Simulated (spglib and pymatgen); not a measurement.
**GaGeTe: a form to analyse**

Space group R-3m, hexagonal axes (No. 166); a = b = 4.072 Å, c = 36.015 Å, α = β = 90.00°, γ = 120.00°

```json
[
 {"atom": "Ga", "site": "6c", "symmetry": "3m", "x": "0.0000", "y": "0.0000", "z": "0.2546"},
 {"atom": "Ge", "site": "6c", "symmetry": "3m", "x": "0.0000", "y": "0.0000", "z": "0.3222"},
 {"atom": "Te", "site": "6c", "symmetry": "3m", "x": "0.0000", "y": "0.0000", "z": "0.1136"}
]
```

Which lines does a powder of this crystal give with Fe Kα radiation (λ = 1.93735 Å)?

Simulated powder pattern, Fe Kα, λ = 1.93735 Å (kinematic, ideal powder, no thermal factors, no anomalous dispersion; the 30 strongest lines at most, above 1 %, up to 2θ = 90°):

```
2θ (°)   d (Å)  I/Imax (%)          hkl
------  ------  ----------  -----------
9.26    12.005         4.3       (0003)
18.57    6.002          15       (0006)
28.02    4.002          51       (0009)
32.04    3.510          14   (1 0 -1 1)
32.51    3.461          41   (0 1 -1 2)
34.31    3.284          14   (1 0 -1 4)
35.62    3.167         100   (0 1 -1 5)
38.90    2.909         5.3   (1 0 -1 7)
40.84    2.776          25   (0 1 -1 8)
47.62    2.399         3.4  (0 1 -1 11)
52.80    2.179          15  (1 0 -1 13)
55.56    2.078          54  (0 1 -1 14)
56.82    2.036          62   (1 1 -2 0)
57.91    2.001         1.6   (0 0 0 18)
60.32    1.928         4.2   (1 1 -2 6)
61.40    1.897          17  (1 0 -1 16)
64.52    1.815          31   (1 1 -2 9)
66.74    1.761         1.7   (0 2 -2 1)
67.01    1.755         5.4   (2 0 -2 2)
68.08    1.730         2.0   (0 2 -2 4)
68.78    1.715         2.6   (0 0 0 21)
68.88    1.713          16   (2 0 -2 5)
70.93    1.670          11  (1 0 -1 19)
72.31    1.642         4.9   (2 0 -2 8)
81.26    1.488         4.6  (0 2 -2 13)
81.44    1.485         4.3  (1 0 -1 22)
83.52    1.454          18  (2 0 -2 14)
85.20    1.431         3.6  (0 1 -1 23)
85.50    1.427         3.5  (1 1 -2 18)
88.51    1.388         6.6  (0 2 -2 16)
```

Structure: Materials Project mp-8211, relaxed with DFT. Analysis: spglib and pymatgen, 0.01 Å.
